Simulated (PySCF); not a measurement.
Gas-phase reaction: InH + 3 C₂H₄ ⇌ In(CH₃)₃ + C₃H₄ (allene)

Computed with PySCF and rigid-rotor harmonic-oscillator thermochemistry at 1 bar. † marks an energy on the PBE0/def2-TZVP geometry and frequencies; other levels use their own. CCSD(T) freezes the core. All species are closed-shell singlets. B3LYP is the form with VWN-RPA correlation. In: scalar-relativistic def2 core potential, no spin-orbit coupling. InH: computed as isolated molecules; such fragments, hydroxides, amides, oligomers or adducts are transient or little studied in the gas. CCSD(T) isn't extrapolated to the basis-set limit.

| level | ΔH°(298 K), kJ |
|---|---|
| B3LYP/def2-TZVP† | -58 |
| BLYP/def2-TZVP† | -42 |
| CCSD(T)/def2-SVP† | [?] |
| HF/def2-TZVP† | -17 |
| PBE/def2-SVP | -97 |
| PBE/def2-TZVP† | [?] |
| PBE0/def2-TZVP | -114 |
| LDA/def2-TZVP† | [?] |
| ωB97M-V/def2-TZVP† | -109 |
| ωB97X-V/def2-TZVP† | [?] |

Question: Fill in the missing entries.

Answer: 
- CCSD(T)/def2-SVP†, ΔH°(298 K), kJ: -63
- PBE/def2-TZVP†, ΔH°(298 K), kJ: -106
- LDA/def2-TZVP†, ΔH°(298 K), kJ: -179
- ωB97X-V/def2-TZVP†, ΔH°(298 K), kJ: -119
